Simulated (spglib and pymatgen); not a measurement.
## CsHoZnSe3 in Cmcm

Space group Cmcm (No. 63); a = 4.1337 Å, b = 16.0450 Å, c = 10.9257 Å, α = β = γ = 90.00°

```
atom  site  symmetry       x       y       z
----  ----  --------  ------  ------  ------
Cs      4c       m2m  0.0000  0.7424  0.2500
Ho      4a     2/m..  0.0000  0.0000  0.0000
Zn      4c       m2m  0.0000  0.4609  0.2500
Se      8f       m..  0.0000  0.3837  0.0585
Se      4c       m2m  0.0000  0.0539  0.2500
```

Q: Describe the stacking of atomic layers parallel to (110) and the surface mesh of an ideal cut.

A: Surface mesh 8.284 Å × 10.926 Å, angle 90.0°, area 90.51 Å². The stacking repeats (up to a lateral shift) every 4.003 Å. Layers (atoms within 0.1 Å grouped), per mesh:

```
layer  height (Å)  atoms  formal charge  gap to next (Å)
-----  ----------  -----  -------------  ---------------
1            0.00     Se             -2             0.22
2            0.22    Ho2             +6             0.22
3            0.43     Se             -2             0.82
4            1.25     Cs             +1             0.50
5            1.75    Se2             -4             0.31
6            2.06     Zn             +2             0.31
7            2.37     Zn             +2             0.31
8            2.68    Se2             -4             0.50
9            3.19     Cs             +1             0.82
```

With formal charges Cs +1, Ho +3, Zn +2, Se -2: the layers are charged, but a repeat unit that starts at layer 7 has no dipole, Tasker type II (non-polar for that cut).

The structure is the DFT-relaxed one (GGA, GGA+U or r2SCAN) of Materials Project entry mp-505712. Analysis: spglib and pymatgen, 0.01 Å.
